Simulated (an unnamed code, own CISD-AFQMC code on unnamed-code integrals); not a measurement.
C2H2, SMILES `C#C` (excited triplet) (charge 0, multiplicity 3). This triplet is an excited state, 3.91 eV above the relaxed singlet at the level composite: frozen-core CCSD(T) with HF/cc-pVQZ and the correlation energy extrapolated as X^-3 from cc-pVTZ and cc-pVQZ, plus phaseless AFQMC minus CCSD(T) in cc-pVTZ // B3LYP-D3(BJ)/def2-TZVP (unnamed code).

Z-matrix (Å, degrees):
```
C
C 1 1.3238
H 1 1.0925 2 128.65
H 2 1.0925 1 128.65 3 0.00
```
Charge 0, spin multiplicity 3.

Frozen-core correlation energies in cc-pVTZ at a geometry from B3LYP-D3(BJ)/def2-TZVP, on an HF energy of -76.74975 Ha (<S^2> = 2.01). Wave-function levels are from the unnamed code, the walk from an own CISD-AFQMC code on the unnamed code integrals (time step 0.005/Ha, trial state from CCSD amplitudes, largest double 0.12).

```tsv
level	correlation energy (mHa)
MP2	-256.1
CCSD	-284.0
CCSD(T)	-297.0
```

Problem. What correlation energy does phaseless AFQMC give, and where does it lie among these levels?

Solution. -297.8 ± 0.3 mHa (one standard error). AFQMC minus each level: MP2 -41.7 mHa, CCSD -13.8 mHa, CCSD(T) -0.8 mHa.
